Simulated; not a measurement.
C₃H₈B₃O₃ (SMILES [CH2]B1OB(C)OB(C)O1), doublet, geometry from GFN2-xTB; HF/pcseg-1.

The program was given this input:
Input for the program:
```yaml
crystal:
  periodic: [false, false, false]
  atoms:
    - {symbol: C, position_ang: [-0.26100714, 2.93394612, 0.24581872]}
    - {symbol: B, position_ang: [-0.12611304, 1.42106687, 0.11805873]}
    - {symbol: O, position_ang: [-1.23641794, 0.63278972, -0.08469007]}
    - {symbol: B, position_ang: [-1.12369585, -0.72122454, -0.20164572]}
    - {symbol: C, position_ang: [-2.41322364, -1.61752584, -0.44065658]}
    - {symbol: O, position_ang: [0.11617926, -1.29313836, -0.11300950]}
    - {symbol: B, position_ang: [1.23765692, -0.53490907, 0.09028206]}
    - {symbol: C, position_ang: [2.66462370, -1.22252707, 0.20857732]}
    - {symbol: O, position_ang: [1.10871613, 0.81748278, 0.20330104]}
    - {symbol: H, position_ang: [-1.21108123, 3.43410707, 0.18319979]}
    - {symbol: H, position_ang: [0.58713662, 3.57583834, 0.40503417]}
    - {symbol: H, position_ang: [-2.88036857, -1.37089439, -1.39088603]}
    - {symbol: H, position_ang: [-2.17521075, -2.67612610, -0.44619867]}
    - {symbol: H, position_ang: [-3.15924620, -1.43755258, 0.32885779]}
    - {symbol: H, position_ang: [3.44509617, -0.59920385, -0.21720253]}
    - {symbol: H, position_ang: [2.91814164, -1.37899353, 1.25484862]}
    - {symbol: H, position_ang: [2.68611502, -2.19227379, -0.27837725]}
basis:
  gaussian:
    orbitals: pcseg-1.json
    point_charges:
      - {charge: 0.5, position_ang: [-3.0669, 5.9037, -0.0248]}
hamiltonian:
  xc: hf
magnetization: {spin_polarized: true, initial_magnetization: 1}
```
The basis file holds pcseg-1 in the JSON format of the Basis Set Exchange.

Output, abridged:

```
Functional definition: HF
1734 factors; integrals over basis functions are off by at most 1.3e-3 eV
mean field evaluation 1: about -11343.1362 eV, gradient 4.0e1 eV
mean field evaluation 2: about -11343.3578 eV, gradient 4.0e1 eV
mean field evaluation 4: about -11350.2429 eV, gradient 3.7e0 eV
mean field evaluation 8: about -11350.3439 eV, gradient 3.1e-1 eV
mean field -11350.34555945 eV, -417.1175057693 hartree, gradient 2.4e-5 eV, S^2 0.757253; 0 other end points of the search recorded, 0 dependent functions left out
reference -11350.34555945 eV, -417.1175057693 hartree; 33, 32 occupied and 133, 134 virtual orbitals, 1734 factors
Total energy: -11350.34555945 eV, -417.1175057693 hartree
```
